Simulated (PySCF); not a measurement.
Al(Cl)(H)(SH) (AlClH2S), SMILES [Cl][AlH][SH]. Geometry optimised at PBE0-D3(BJ)/def2-TZVP. Other conformers were not sampled.

Computed with PBE0-D3(BJ)/def2-TZVP (PySCF).

Harmonic wavenumbers (cm⁻¹): 148, 274, 459, 463, 559, 577, 715, 1995, 2708. Rotational constants (GHz): 16.46, 2.218, 1.955; symmetry number 1.

Problem. Work out the zero-point energy and the ideal-gas rigid-rotor harmonic-oscillator thermochemistry at 298.15 K and 1 atm.

Solution. ZPE = ½ Σ hcν = ½ × 7897 cm⁻¹ = 47.24 kJ/mol. H − E(el) = 62.60 kJ/mol. Entropy in J/(mol K): translation 165.74, rotation 108.42, vibration 29.73, total 303.89. G − E(el) = -28.01 kJ/mol. Cp = 72.23 J/(mol K). Modes under 150 cm⁻¹ make the vibrational entropy uncertain.
